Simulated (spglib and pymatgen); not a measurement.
Simulated powder pattern, Co Kα, λ = 1.79026 Å (kinematic, ideal powder, no thermal factors, no anomalous dispersion; the 14 strongest lines at most, above 1 %, up to 2θ = 90°):

```csv
2θ (°),I/Imax (%)
17.63,39
30.77,39
31.53,58
33.01,29
33.85,62
35.70,100
37.41,63
39.44,84
41.29,62
43.46,38
43.52,45
43.74,60
44.65,30
63.65,27
```

Q: To which candidate does the pattern belong?
A. Lu3PbC, Pm-3m (No. 221), a = b = c = 4.7517 Å, α = β = γ = 90.00°
B. Lu3TlC, Pm-3m (No. 221), a = b = c = 4.7461 Å, α = β = γ = 90.00°
C. LuNiC2, Amm2 (No. 38), a = 3.4477 Å, b = 4.4567 Å, c = 5.9140 Å, α = β = γ = 90.00°
D. Lu4B3C4, P-1 (No. 2), a = 3.3969 Å, b = 3.4816 Å, c = 11.7654 Å, α = 92.50°, β = 96.37°, γ = 90.09°

A: D, Lu4B3C4, P-1 (No. 2), a = 3.3969 Å, b = 3.4816 Å, c = 11.7654 Å, α = 92.50°, β = 96.37°, γ = 90.09°

Other candidates: LuNiC2, DFT-relaxed, Materials Project mp-1001603; Lu3TlC, DFT-relaxed, Materials Project mp-10607; Lu3PbC, DFT-relaxed, Materials Project mp-1206877.

Coordinates from mp-567908 of the Materials Project (computed, not measured). Worked out with spglib and pymatgen to 0.01 Å.
